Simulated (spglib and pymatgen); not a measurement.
Zr5NiSb9: one structure

This cell was written in a non-standard basis with a shifted origin.

```yaml
crystal:
  lattice:
    - [7.08431, -4.83004, 2.20737]
    - [0.07032, -15.26678, 1.88094]
    - [4.89705, 4.47462, -5.92543]
  atoms:
    - { symbol: Ni, position: [0.67733, 0.54231, 0.52191] }
    - { symbol: Ni, position: [0.17733, 0.04231, 0.52191] }
    - { symbol: Sb, position: [0.59221, 0.62639, 0.33281] }
    - { symbol: Sb, position: [0.90311, 0.31549, 0.87917] }
    - { symbol: Sb, position: [0.46438, 0.14024, 0.81779] }
    - { symbol: Sb, position: [0.26026, 0.34436, 0.42189] }
    - { symbol: Sb, position: [0.19442, 0.64024, 0.81779] }
    - { symbol: Sb, position: [0.44947, 0.76913, 0.16465] }
    - { symbol: Sb, position: [0.40519, 0.81549, 0.87917] }
    - { symbol: Sb, position: [0.66024, 0.94438, 0.22603] }
    - { symbol: Sb, position: [0.07005, 0.54231, 0.02191] }
    - { symbol: Sb, position: [0.59440, 0.24026, 0.62193] }
    - { symbol: Sb, position: [0.39028, 0.44438, 0.22603] }
    - { symbol: Sb, position: [0.95155, 0.26913, 0.16465] }
    - { symbol: Sb, position: [0.26245, 0.95823, 0.71101] }
    - { symbol: Sb, position: [0.78461, 0.04231, 0.02191] }
    - { symbol: Sb, position: [0.86436, 0.74026, 0.62193] }
    - { symbol: Sb, position: [0.09429, 0.12639, 0.33281] }
    - { symbol: Sb, position: [0.99030, 0.84436, 0.42189] }
    - { symbol: Sb, position: [0.76037, 0.45823, 0.71101] }
    - { symbol: Zr, position: [0.64749, 0.83837, 0.42133] }
    - { symbol: Zr, position: [0.01447, 0.93895, 0.21461] }
    - { symbol: Zr, position: [0.42141, 0.54231, 0.02191] }
    - { symbol: Zr, position: [0.43325, 0.04231, 0.02191] }
    - { symbol: Zr, position: [0.84019, 0.64567, 0.82921] }
    - { symbol: Zr, position: [0.61505, 0.33837, 0.42133] }
    - { symbol: Zr, position: [0.20717, 0.74625, 0.62249] }
    - { symbol: Zr, position: [0.23961, 0.24625, 0.62249] }
    - { symbol: Zr, position: [0.04691, 0.43895, 0.21461] }
    - { symbol: Zr, position: [0.80775, 0.14567, 0.82921] }
```

Problem. Find the space group, the conventional cell and the occupied Wyckoff positions.

Solution. Tetragonal, point group 4/m, Pearson symbol tP30; the primitive cell holds 30 atoms. Sites, in one of the equivalent choices of origin:

Space group P4/n, origin choice 1 (No. 85); a = 8.8946 Å, b = 8.8946 Å, c = 8.8538 Å, α = 90.00°, β = 90.00°, γ = 90.00°

```csv
atom,site,symmetry,x,y,z
Zr,2c,4..,0.5000,0.0000,0.2559
Zr,8g,1,0.1034,0.2039,0.2662
Ni,2a,-4..,0.0000,0.0000,0.0000
Sb,8g,1,0.2732,0.0841,0.0010
Sb,2c,4..,0.0000,0.5000,0.3927
Sb,8g,1,0.0979,0.1979,0.6150
```

Coordinates from mp-1192450 of the Materials Project (computed, not measured). By spglib and pymatgen, symprec 0.01 Å.
